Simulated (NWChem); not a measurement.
Isomers of CH5FOSi2, each optimised at PBE0/def2-SVP with NWChem, gas phase unless a solvent is named. Flexible species stand in one conformer each, which need not be the lowest.  Relative energies count from the lowest isomer at each level and are electronic, without zero-point energy, on those geometries.

A: F[Si@H]1C[SiH2]O1
B: O=C[Si@H](F)[SiH3]
C: O=C([SiH3])[SiH2]F
D: F[Si@@H]1OC[SiH2]1

```csv
quantity,A,B,C,D
"relative energy, PBE/def2-TZVP (kcal/mol)",0.0,75.7,81.0,49.5
"relative energy, CAM-B3LYP/def2-TZVP (kcal/mol)",0.0,82.2,85.3,54.8
"orbital gap (eV), PBE0/def2-SVP",8.57,5.41,4.62,7.75
"highest harmonic frequency (cm⁻¹), PBE0/def2-SVP",3182,2862,2278,3126
"SMD solvation free energy in water, PBE0/def2-SVP (kcal/mol)",-1.4,0.4,1.0,-1.3
```
